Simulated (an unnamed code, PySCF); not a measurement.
Reaction (SMILES): O[Si](Br)(Br)Br → Br[Si](Br)Br + [OH] (HO) (the O-Si bond at the site shown breaks; other sites are not compared here)
Each molecule is optimised on its own at B3LYP-D3(BJ)/def2-TZVP (unnamed code), one conformer each, not searched for the lowest. Frequencies are from the unnamed code or PySCF.
Geometry of the first species:
```xyz
6

Si    -0.3854     0.0297    -0.2892
Br    -0.6666    -1.5689     1.2211
Br    -0.0672     1.9442     0.7825
Br     1.3425    -0.4252    -1.5709
O     -1.6718     0.1260    -1.2757
H     -2.5319     0.3209    -0.8897
```

Wanted: bond dissociation energy (enthalpy at 298 K, with B3LYP-D3(BJ) rigid-rotor harmonic-oscillator terms), in kcal/mol. Correlated levels leave the core frozen unless marked. UHF or UKS for open shells. Spin-orbit coupling is left out. The frozen core is the preceding noble-gas configuration, with the filled d and f shells of earlier blocks. Non-relativistic. CBS(X,Y): correlation extrapolated as X^-3; Hartree-Fock from the larger set.

CCSD(T)/CBS(def2-TZVPPD,def2-QZVPPD) (unnamed code) gives 126.8 kcal/mol.

Question: Another calculation gave 112.1 kcal/mol. Which level was it?
A. B2PLYP/def2-TZVPD (unnamed code)
B. PBE/def2-TZVPD (unnamed code)
C. BLYP/def2-TZVPD (unnamed code)
D. wB97M-V/def2-TZVPD (unnamed code)

Answer: C, BLYP/def2-TZVPD (unnamed code). The others give 117.4 (PBE), 125.4 (wB97M-V), 120.7 (B2PLYP) kcal/mol.
